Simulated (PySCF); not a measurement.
Gas-phase reaction: 6 CH3I + C3H3 (propargyl) = 3 I2 + 3 C3H7 (n-propyl)

Energies from PySCF (xtb for GFN2), thermal terms from the rigid-rotor harmonic-oscillator model, ideal gas at 1 bar. † marks an energy on the PBE0/def2-TZVP geometry and frequencies; other levels use their own. MP2 freezes the core. Open shells (unrestricted): C3H3 (propargyl) (multiplicity 2), C3H7 (n-propyl) (multiplicity 2); the rest are closed-shell singlets. GFN2 has no spin-polarisation term. I: scalar-relativistic def2 core potential, no spin-orbit coupling. MP2 isn't extrapolated to the basis-set limit. Warning, point group unlike the PBE0 one: C3H7 (n-propyl) (GFN2-xTB). Warning, spin contamination: C3H3 (propargyl) (HF/def2-TZVP†, MP2/def2-TZVPP†).

| level | ΔH°(298 K), kJ |
|---|---|
| GFN2-xTB | ? |
| HF/def2-TZVP† | -36 |
| M06-2X/def2-TZVP† | 49 |
| MP2/def2-TZVPP† | 89 |
| PBE/def2-TZVP† | 49 |
| PBE0/def2-QZVP† | ? |
| PBE0/def2-TZVP | 16 |
| r2SCAN/def2-TZVP† | ? |
| LDA/def2-TZVP† | 33 |
| ωB97X-V/def2-TZVP† | ? |

Task: Fill in the missing entries.

Result: 
- GFN2-xTB, ΔH°(298 K), kJ: -22
- PBE0/def2-QZVP†, ΔH°(298 K), kJ: 12
- r2SCAN/def2-TZVP†, ΔH°(298 K), kJ: 20
- ωB97X-V/def2-TZVP†, ΔH°(298 K), kJ: 41
